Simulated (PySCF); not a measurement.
Worked example: chemical shift, span and skew from a shielding tensor

Al(H)2(iPr) (C3H9Al), SMILES [AlH2][CH](C)C. Atoms are numbered in the order given.

```xyz
13

Al    -1.5246     0.0365     0.0000
H     -2.3216     0.1622     1.3771
H     -2.3216     0.1622    -1.3771
C      0.4124    -0.3508     0.0000
C      1.1322     0.1111     1.2685
C      1.1322     0.1111    -1.2685
H      0.4249    -1.4633     0.0000
H      2.1806    -0.2370     1.2906
H      1.1640     1.2118     1.3393
H      0.6445    -0.2566     2.1854
H      0.6445    -0.2566    -2.1854
H      2.1806    -0.2370    -1.2906
H      1.1640     1.2118    -1.3393
```
Charge 0, spin multiplicity 1.

Coordinates come from a PBE0-D3(BJ)/def2-SVP optimisation.

GIAO shieldings from PBE/pcSseg-1 (PySCF), non-relativistic, no solvent. The symmetric part of the tensor of C4 has the principal values 135.5, 153.7, 177.7 ppm. The same nucleus in TMS has σ = 182.0 ppm at this level (PySCF, at its B3LYP-D3(BJ)/def2-TZVP geometry).

Q: Work out the isotropic shielding, the ¹³C shift against TMS, the span and the skew.

A: 
σ(iso) = (σ11 + σ22 + σ33)/3 = 155.6 ppm. δ = σ(ref) − σ(iso) = 182.0 − (155.6) = 26.4 ppm.
Span Ω = σ33 − σ11 = 42.2 ppm. Skew κ = 3(σ(iso) − σ22)/Ω = 0.14. Tumbling in solution averages the tensor to δ; in a static solid the shielding alone would spread this spin-1/2 line over Ω.
